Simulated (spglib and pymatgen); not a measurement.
# CrB$_{2}$ in P6/mmm

Space group P6/mmm (No. 191); a = b = 2.959 Å, c = 3.032 Å, α = β = 90.00°, γ = 120.00°

```csv
atom,site,symmetry,x,y,z
Cr,1a,6/mmm,0.0000,0.0000,0.0000
B,2d,-6m2,0.3333,0.6667,0.5000
```

Task: How many optical modes are there at Γ, of which symmetry, and which show in IR and Raman spectra?

Result: Point group 6/mmm, 3 atoms in the primitive cell, 9 modes. Γ = B1g + E2g + 2A2u + 2E1u. Acoustic: A2u + E1u. IR active: A2u + E1u. Raman active: E2g. Silent: B1g. (Labels as in phonopy's character tables, standard setting.)

Structure: Materials Project mp-374, relaxed with DFT. (spglib and pymatgen; tolerance 0.01 Å.)
